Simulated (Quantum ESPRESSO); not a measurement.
## Worked example: self-consistent single point of NbN (Fm-3m, 2 atoms in the cell) in Quantum ESPRESSO

Computed with PBE, PseudoDojo standard norm-conserving (PBE) pseudopotentials (plane waves; Quantum ESPRESSO).

Input as run:

```fortran
&CONTROL
   calculation = 'scf'
   prefix = 'pwscf'
   outdir = './out'
   pseudo_dir = './'
   verbosity = 'high'
   tprnfor = .true.
   tstress = .true.
/
&SYSTEM
   ibrav = 0
   nat = 2
   ntyp = 2
   ecutwfc = 85
   occupations = 'smearing'
   smearing = 'gaussian'
   degauss = 0.0099958
/
&ELECTRONS
   conv_thr = 1.0e-11
/
ATOMIC_SPECIES
Nb    92.9064  Nb.upf
N     14.0070  N.upf
CELL_PARAMETERS {bohr}
   0.0000000000     4.1479488436     4.1479488436
   4.1479488436     0.0000000000     4.1479488436
   4.1479488436     4.1479488436     0.0000000000
ATOMIC_POSITIONS {crystal}
Nb    0.0000000000    0.0000000000    0.0000000000
N     0.5000000000    0.5000000000    0.5000000000
K_POINTS {automatic}
17 17 17  0 0 0
```

The program printed (abridged):

```
     Message from routine setup:
     using ibrav=0 with symmetry is DISCOURAGED, use correct ibrav instead
     G-vector sticks info
     --------------------
     sticks:   dense  smooth     PW     G-vecs:    dense   smooth      PW
     Sum         805     805    253                15089    15089    2637

     bravais-lattice index     =            0
     lattice parameter (alat)  =       5.8661  a.u.
     unit-cell volume          =     142.7349 (a.u.)^3
     number of atoms/cell      =            2
     number of atomic types    =            2
     number of electrons       =        18.00
     number of Kohn-Sham states=           13
     kinetic-energy cutoff     =      85.0000  Ry
     charge density cutoff     =     340.0000  Ry
     scf convergence threshold =      1.0E-11
     mixing beta               =       0.7000
     number of iterations used =            8  plain     mixing
     Exchange-correlation= PBE
                           (   1   4   3   4   0   0   0)

     crystal axes: (cart. coord. in units of alat)
               a(1) = (   0.000000   0.707107   0.707107 )
               a(2) = (   0.707107   0.000000   0.707107 )
               a(3) = (   0.707107   0.707107   0.000000 )

     reciprocal axes: (cart. coord. in units 2 pi/alat)
               b(1) = ( -0.707107  0.707107  0.707107 )
               b(2) = (  0.707107 -0.707107  0.707107 )
               b(3) = (  0.707107  0.707107 -0.707107 )

     ./Nb.upf
     Pseudo is Norm-conserving + core correction, Zval = 13.0
     Using radial grid of 1680 points,  6 beta functions with:

     ./N.upf
     Pseudo is Norm-conserving + core correction, Zval =  5.0
     Using radial grid of 1058 points,  4 beta functions with:

     atomic species   valence    mass     pseudopotential
     Nb               13.00    92.90640     Nb( 1.00)
     N                 5.00    14.00700     N ( 1.00)

     48 Sym. Ops., with inversion, found

   Cartesian axes

     site n.     atom                  positions (alat units)
         1        Nb     tau(   1) = (   0.0000000   0.0000000   0.0000000  )
         2        N      tau(   2) = (   0.7071068   0.7071068   0.7071068  )

   Crystallographic axes

     site n.     atom                  positions (cryst. coord.)
         1        Nb     tau(   1) = (  0.0000000  0.0000000  0.0000000  )
         2        N      tau(   2) = (  0.5000000  0.5000000  0.5000000  )

     number of k points=   165  Gaussian smearing, width (Ry)=  0.0100
                       cart. coord. in units 2pi/alat
        k(    1) = (   0.0000000   0.0000000   0.0000000), wk =   0.0004071
        k(    2) = (   0.0415945   0.0415945  -0.0415945), wk =   0.0032567
        k(    3) = (   0.0831890   0.0831890  -0.0831890), wk =   0.0032567
   [... 162 lines left out ...]

     Dense  grid:    15089 G-vectors     FFT dimensions: (  36,  36,  36)

     Initial potential from superposition of free atoms

     starting charge      17.9977, renormalised to      18.0000

     Self-consistent Calculation

     iteration #  1     ecut=    85.00 Ry     beta= 0.70
     Davidson diagonalization with overlap

---- Real-time Memory Report at c_bands before calling an iterative solver
           111 MiB given to the printing process from OS
            78 MiB allocation reported by mallinfo(arena+hblkhd)
------------------
     ethr =  1.00E-02,  avg # of iterations =  2.1

     total energy              =    -144.97541233 Ry
     estimated scf accuracy    <       0.92270961 Ry

     iteration #  2     ecut=    85.00 Ry     beta= 0.70
     Davidson diagonalization with overlap

---- Real-time Memory Report at c_bands before calling an iterative solver
           117 MiB given to the printing process from OS
            82 MiB allocation reported by mallinfo(arena+hblkhd)
------------------
     ethr =  5.13E-03,  avg # of iterations =  2.4

     total energy              =    -144.95567070 Ry
     estimated scf accuracy    <       2.63854031 Ry

     iteration #  3     ecut=    85.00 Ry     beta= 0.70
     Davidson diagonalization with overlap

---- Real-time Memory Report at c_bands before calling an iterative solver
           117 MiB given to the printing process from OS
            82 MiB allocation reported by mallinfo(arena+hblkhd)
------------------
     ethr =  5.13E-03,  avg # of iterations =  2.0

     total energy              =    -145.46697993 Ry
     estimated scf accuracy    <       0.01654643 Ry

   [... 13 blocks of this kind left out ...]

     iteration # 17     ecut=    85.00 Ry     beta= 0.70
     Davidson diagonalization with overlap

---- Real-time Memory Report at c_bands before calling an iterative solver
           122 MiB given to the printing process from OS
            86 MiB allocation reported by mallinfo(arena+hblkhd)
------------------
     ethr =  8.72E-12,  avg # of iterations =  2.2

     total energy              =    -145.46261878 Ry
     estimated scf accuracy    <          9.5E-11 Ry

     iteration # 18     ecut=    85.00 Ry     beta= 0.70
     Davidson diagonalization with overlap

---- Real-time Memory Report at c_bands before calling an iterative solver
           122 MiB given to the printing process from OS
            86 MiB allocation reported by mallinfo(arena+hblkhd)
------------------
     ethr =  5.29E-13,  avg # of iterations =  2.0

     End of self-consistent calculation

          k = 0.0000 0.0000 0.0000 (  1917 PWs)   bands (ev):

   -35.5602 -11.2262 -11.2262 -11.2262   3.2146  17.4863  17.4863  17.4863
    18.8268  18.8268  18.8268  20.7058  20.7058

     occupation numbers
     1.0000   1.0000   1.0000   1.0000   1.0000   1.0000   1.0000   1.0000
     1.0000   1.0000   1.0000   0.8806   0.8806

          k = 0.0416 0.0416-0.0416 (  1892 PWs)   bands (ev):

   -35.5557 -11.2654 -11.2294 -11.2294   3.2910  17.0569  17.1559  17.1559
    18.9618  18.9618  19.0639  21.0694  21.0694

     occupation numbers
     1.0000   1.0000   1.0000   1.0000   1.0000   1.0000   1.0000   1.0000
     1.0000   1.0000   1.0000   0.0046   0.0046

   [... 163 blocks of this kind left out ...]

     the Fermi energy is    20.8191 ev

!    total energy              =    -145.46261878 Ry
     estimated scf accuracy    <          9.8E-12 Ry
     smearing contrib. (-TS)   =      -0.00060995 Ry
     internal energy E=F+TS    =    -145.46200883 Ry

     The total energy is F=E-TS. E is the sum of the following terms:
     one-electron contribution =      -3.88119093 Ry
     hartree contribution      =      15.09081546 Ry
     xc contribution           =     -32.37784910 Ry
     ewald contribution        =    -124.29378426 Ry

     convergence has been achieved in  18 iterations

     Forces acting on atoms (cartesian axes, Ry/au):

     atom    1 type  1   force =    -0.00000000    0.00000000    0.00000000
     atom    2 type  2   force =     0.00000000   -0.00000000   -0.00000000

     Total force =     0.000000     Total SCF correction =     0.000000

          total   stress  (Ry/bohr**3)                   (kbar)     P=       72.07
   0.00048989  -0.00000000  -0.00000000           72.07       -0.00       -0.00
  -0.00000000   0.00048989   0.00000000           -0.00       72.07        0.00
   0.00000000   0.00000000   0.00048989            0.00        0.00       72.07

   JOB DONE.
```

The run converged in 18 iterations.

The starting cell has typed, rounded lattice constants, without a prior relaxation at this level. Spin polarisation is off. With a pressure of about 7 GPa the cell is away from its equilibrium volume at this level.

Cost on one core of a shared machine: roughly 50 s.
